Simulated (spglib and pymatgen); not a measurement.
Co₂NiSe₄: one structure

The cell below is in an arbitrary setting: basis, origin, orientation and order of atoms are not standard.

```
Co2NiSe4
1.0
    2.35484     3.46378     4.89067
    9.43958     7.49862    -2.03365
   -5.78236    -2.65689     0.11275
Co Ni Se
2 1 4
Cartesian
  5.47824   5.65867   1.46760
 -3.29962  -0.96176   0.31173
  6.98652   7.82966   2.31817
  0.89241   3.07883   3.74009
  7.34549   6.48941   0.27681
  3.64105   5.08186   2.92990
  4.27271   5.70612  -0.53113
```

**Question.** Reduce this cell to its standard setting and name the space group.

**Answer.** Monoclinic, point group 2/m, Pearson symbol mS14; the primitive cell holds 7 atoms. Sites, in one of the equivalent choices of origin:

Space group C2/m (No. 12); a = 12.2258 Å, b = 3.5439 Å, c = 6.1183 Å, α = γ = 90.00°, β = 119.19°

```json
[
 {"atom": "Co", "site": "4i", "symmetry": "m", "x": "0.2599", "y": "0.0000", "z": "0.2756"},
 {"atom": "Ni", "site": "2a", "symmetry": "2/m", "x": "0.0000", "y": "0.0000", "z": "0.0000"},
 {"atom": "Se", "site": "4i", "symmetry": "m", "x": "0.1292", "y": "0.0000", "z": "0.4605"},
 {"atom": "Se", "site": "4i", "symmetry": "m", "x": "0.3637", "y": "0.0000", "z": "0.0256"}
]
```

Coordinates from mp-1025190 of the Materials Project (computed, not measured). Worked out with spglib and pymatgen to 0.01 Å.
